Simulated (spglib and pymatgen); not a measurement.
Space group Imma (No. 74); a = 4.155 Å, b = 4.257 Å, c = 20.997 Å, α = β = γ = 90.00°

```
atom  site  symmetry       x       y       z
----  ----  --------  ------  ------  ------
La      4e       mm2  0.0000  0.2500  0.1628
Si      4e       mm2  0.0000  0.2500  0.7213
Si      4e       mm2  0.0000  0.2500  0.6029
Re      4e       mm2  0.0000  0.2500  0.4619
Re      4e       mm2  0.0000  0.7500  0.0354
```

### Question
Generate every atomic position in the conventional cell.

### Answer
20 atoms, in fractional coordinates:

```json
[
 {"atom": "La", "x": "0.0000", "y": "0.2500", "z": "0.1628"},
 {"atom": "La", "x": "0.0000", "y": "0.7500", "z": "0.8372"},
 {"atom": "La", "x": "0.5000", "y": "0.2500", "z": "0.3372"},
 {"atom": "La", "x": "0.5000", "y": "0.7500", "z": "0.6628"},
 {"atom": "Si", "x": "0.0000", "y": "0.2500", "z": "0.7213"},
 {"atom": "Si", "x": "0.0000", "y": "0.7500", "z": "0.2787"},
 {"atom": "Si", "x": "0.5000", "y": "0.2500", "z": "0.7787"},
 {"atom": "Si", "x": "0.5000", "y": "0.7500", "z": "0.2213"},
 {"atom": "Si", "x": "0.0000", "y": "0.2500", "z": "0.6029"},
 {"atom": "Si", "x": "0.0000", "y": "0.7500", "z": "0.3971"},
 {"atom": "Si", "x": "0.5000", "y": "0.2500", "z": "0.8971"},
 {"atom": "Si", "x": "0.5000", "y": "0.7500", "z": "0.1029"},
 {"atom": "Re", "x": "0.0000", "y": "0.2500", "z": "0.4619"},
 {"atom": "Re", "x": "0.0000", "y": "0.7500", "z": "0.5381"},
 {"atom": "Re", "x": "0.5000", "y": "0.2500", "z": "0.0381"},
 {"atom": "Re", "x": "0.5000", "y": "0.7500", "z": "0.9619"},
 {"atom": "Re", "x": "0.0000", "y": "0.2500", "z": "0.9646"},
 {"atom": "Re", "x": "0.0000", "y": "0.7500", "z": "0.0354"},
 {"atom": "Re", "x": "0.5000", "y": "0.2500", "z": "0.5354"},
 {"atom": "Re", "x": "0.5000", "y": "0.7500", "z": "0.4646"}
]
```

The structure is the DFT-relaxed one (GGA, GGA+U or r2SCAN) of Materials Project entry mp-612861. By spglib and pymatgen, symprec 0.01 Å.
